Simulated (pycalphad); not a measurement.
Source of the numbers: pycalphad with the COST 507 light-alloy database (1999); pressure 1 atm. The database dates from 1999; later assessments differ in places, in temperatures and in the compounds included. Amounts are mole fractions of atoms.

Problem. Give the equilibrium state of Cu-16.5Ni (at.%) at 1425 K.

Solution. 
```
T = 1425.00 K, P = 101325 Pa, N = 1 mol of atoms
G = -79822 J/mol, H = 36086 J/mol, S = 81.34 J/(mol K)  (SER reference)
chemical potentials (J/mol): Cu -78294, Ni -87550
phase             fraction      x(Cu)      x(Ni)
FCC_A1              0.7847     0.8218     0.1782
LIQUID              0.2153     0.8831     0.1169
```

FCC_A1 is fcc.
